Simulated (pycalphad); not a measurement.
Effect of Cu content in Mg-Cu-Al

Source of the numbers: pycalphad with the COST 507 light-alloy database (1999); pressure 1 atm. The database dates from 1999; later assessments differ in places, in temperatures and in the compounds included. Amounts are mole fractions of atoms. Diffusion is slow at the low end, where real alloys seldom reach equilibrium.

| alloy | liquidus (K) | first solid | solidus (K) | phases at 400 K |
|---|---|---|---|---|
| Mg-2.085Cu-2.852Al (wt.%) | 902 | hcp | 795 | hcp 0.96, QPHASE 0.04 |
| Mg-4.141Cu-2.815Al (wt.%) | ? | hcp | ? | ? |
| Mg-6.121Cu-2.78Al (wt.%) | 889 | hcp | 801 | hcp 0.93, LAVES_C36 0.07 |
| Mg-8.052Cu-2.745Al (wt.%) | 883 | hcp | 799 | hcp 0.91, LAVES_C36 0.09 |
| Mg-11.8Cu-2.679Al (wt.%) | 870 | hcp | 781 | hcp 0.89, LAVES_C15 0.11 |
| Mg-15.34Cu-2.615Al (wt.%) | 856 | hcp | 754 | hcp 0.85, LAVES_C15 0.12, CUMG2 0.03 |

**Question.** Complete the blanks.

**Answer.** 
- Mg-4.141Cu-2.815Al (wt.%), liquidus (K): 896
- Mg-4.141Cu-2.815Al (wt.%), solidus (K): 800
- Mg-4.141Cu-2.815Al (wt.%), phases at 400 K: hcp 0.94, LAVES_C36 0.04, QPHASE 0.03

Database names, with the compositions (at.%) that they take in these runs: LAVES_C15: Cu 37-47 Mg 33 Al 19-30; LAVES_C36: Cu 30-38 Al 29-36 Mg 33; QPHASE: Al 44 Mg 38 Cu 19; CUMG2: Mg 67 Cu 33.
